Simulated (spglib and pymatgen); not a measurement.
# DyGa2Ni3 structure problem

A powder of DyGa2Ni3 is hexagonal.

Simulated powder pattern, Cu Kα, λ = 1.54184 Å (kinematic, ideal powder, no thermal factors, no anomalous dispersion; the 18 strongest lines at most, above 1 %, up to 2θ = 90°):

```csv
2θ (°),I/Imax (%)
25.04,18
30.22,11
32.52,72
35.76,41
38.71,100
41.52,58
42.40,65
44.95,50
47.50,28
52.98,9.2
58.06,14
58.72,20
62.84,33
66.21,17
70.09,16
73.87,16
75.75,9.8
78.70,12
```

Q: What lattice and cell parameters give these lines?

A: Centring P, a = b = 8.6993 Å, c = 4.0336 Å, α = β = 90.00°, γ = 120.00°. Lines: 25.04° (1 0 -1 1), 30.22° (1 1 -2 1), 32.52° (2 0 -2 1), 35.76° (3 0 -3 0), 38.71° (2 1 -3 1), 41.52° (2 2 -4 0), 42.40° (3 0 -3 1), 44.95° (0002), 47.50° (2 2 -4 1), 52.98° (3 2 -5 0), 58.06° (3 2 -5 1), 58.72° (3 0 -3 2), 62.84° (2 2 -4 2), 66.21° (5 0 -5 1), 70.09° (4 2 -6 1), 73.87° (5 1 -6 1), 75.75° (6 0 -6 0), 78.70° (2 1 -3 3). The structure behind the pattern has space group P-62m (No. 189); the lines alone need not fix it.

The structure is the DFT-relaxed one (GGA, GGA+U or r2SCAN) of Materials Project entry mp-1225918. (spglib and pymatgen; tolerance 0.01 Å.)
